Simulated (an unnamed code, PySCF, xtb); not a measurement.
Dissociation curve of Br₂, singlet.

Computed with: GFN1-xTB (xtb); UHF/STO-3G = unrestricted Hartree-Fock/STO-3G run with PySCF; RKS-B3LYP/6-31G* = restricted B3LYP/6-31G*, spherical d (PySCF); MRCISD+Q = FIC MRCISD+Q on CASSCF(14,8)/cc-pVTZ, cores with 3d frozen (unnamed code).

Energies relative to the lowest point of each curve near equilibrium, in kcal/mol; the last columns give the difference from MRCISD+Q:

| R / Å | GFN1-xTB | UHF/STO-3G | RKS-B3LYP/6-31G* | MRCISD+Q | GFN1-xTB − MRCISD+Q | UHF/STO-3G − MRCISD+Q | RKS-B3LYP/6-31G* − MRCISD+Q |
|---|---|---|---|---|---|---|---|
| 1.72 | 284.3 | 218.8 | 168.7 | 162.2 | 122.1 | 56.6 | 6.4 |
| 1.83 | 134.1 | 120.3 | 92.0 | 87.7 | 46.4 | 32.6 | 4.3 |
| 1.93 | 63.3 | 63.4 | 49.0 | 46.1 | 17.3 | 17.3 | 3.0 |
| 2.01 | 32.0 | 34.0 | 27.1 | 25.0 | 6.9 | 9.0 | 2.1 |
| 2.11 | 11.0 | 12.1 | 10.6 | 9.4 | 1.6 | 2.6 | 1.2 |
| 2.21 | 2.0 | 2.0 | 2.5 | 1.9 | 0.1 | 0.0 | 0.6 |
| 2.28 | 0.0 | 0.0 | 0.2 | 0.0 | 0.0 | 0.0 | 0.2 |
| 2.36 | 0.5 | 1.5 | 0.0 | 0.1 | 0.4 | 1.4 | -0.1 |
| 2.40 | 1.6 | 3.5 | 0.6 | 0.9 | 0.7 | 2.6 | -0.2 |
| 2.50 | 5.7 | 10.8 | 3.8 | 4.1 | 1.6 | 6.6 | -0.4 |
| 2.69 | 17.1 | 21.7 | 13.1 | 13.1 | 4.0 | 8.6 | 0.0 |
| 2.88 | 29.9 | 27.8 | 24.0 | 22.6 | 7.3 | 5.2 | 1.4 |
| 3.02 | 38.8 | 30.5 | 31.8 | 28.6 | 10.2 | 1.8 | 3.2 |
| 3.47 | 60.2 | 33.7 | 52.6 | 40.4 | 19.8 | -6.7 | 12.2 |
| 3.80 | 68.4 | 33.8 | 63.2 | 43.6 | 24.7 | -9.8 | 19.5 |
| 4.08 | 71.7 | 33.9 | 69.5 | 44.8 | 26.9 | -10.9 | 24.8 |
| 4.52 | 73.1 | 34.0 | 76.1 | 45.4 | 27.8 | -11.4 | 30.7 |
| 4.97 | 73.4 | 34.0 | 79.9 | 45.5 | 27.9 | -11.5 | 34.4 |
| 5.54 | 73.4 | 34.0 | 82.5 | 45.5 | 27.9 | -11.5 | 37.0 |
| 6.10 | 73.5 | 34.0 | 83.9 | 45.5 | 28.0 | -11.4 | 38.4 |
| 6.80 | 73.5 | 34.1 | 84.8 | 45.5 | 28.0 | -11.4 | 39.3 |
| 7.94 | 73.5 | 34.1 | 85.6 | 45.5 | 28.1 | -11.4 | 40.2 |
| 9.13 | 73.5 | 34.1 | 86.2 | 45.4 | 28.1 | -11.4 | 40.8 |

GFN1-xTB is furthest from MRCISD+Q at 1.72 (122.1 kcal/mol, above); its mean absolute difference over the points is 21.1 kcal/mol.

UHF/STO-3G is furthest from MRCISD+Q at 1.72 (56.6 kcal/mol, above); its mean absolute difference over the points is 10.9 kcal/mol.

RKS-B3LYP/6-31G* is furthest from MRCISD+Q at 9.13 (40.8 kcal/mol, above); its mean absolute difference over the points is 14.8 kcal/mol.

The unrestricted determinant behind UHF/STO-3G is spin-contaminated at 2.50 to 9.13 Å (<S²> up to 1.0, against 0.00 for a pure singlet). The restricted form behind RKS-B3LYP/6-31G* keeps the bonding electrons paired and can't separate into open-shell fragments.
